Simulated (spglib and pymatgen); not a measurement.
This cell was written in a non-standard basis with a shifted origin.

```
InGeCl3
1.0
    5.10946     5.77820     1.32691
    2.97910     4.99321    12.20538
    4.38782    -0.15266     6.47909
Cl Ge In
6 2 2
Cartesian
  8.49076   8.68662  11.99288
  9.54764   8.49998  15.99985
  9.19672   6.12685   9.11830
  5.63084   4.16202   8.32352
  3.42246   4.23695   5.09374
  6.98004   5.62265  15.33472
  3.30526   3.53237   8.34004
  4.37044   3.92486   2.90081
  4.89879   5.65444  11.00604
  5.96397   6.04694   5.56680
```

**Question.** Find the space group, the conventional cell and the occupied Wyckoff positions.

**Answer.** Trigonal, point group 3m, Pearson symbol hR10; the primitive cell holds 10 atoms. Sites, in one of the equivalent choices of origin:

Space group R3c, hexagonal axes (No. 161); a = 7.8893 Å, b = 7.8893 Å, c = 19.0937 Å, α = 90.00°, β = 90.00°, γ = 120.00°

```tsv
atom	site	symmetry	x	y	z
In	6a	3.	0.0000	0.0000	0.2101
Ge	6a	3.	0.0000	0.0000	0.0131
Cl	18b	1	0.0496	0.2759	0.0827
```

Coordinates from mp-998569 of the Materials Project (computed, not measured). Worked out with spglib and pymatgen to 0.01 Å.
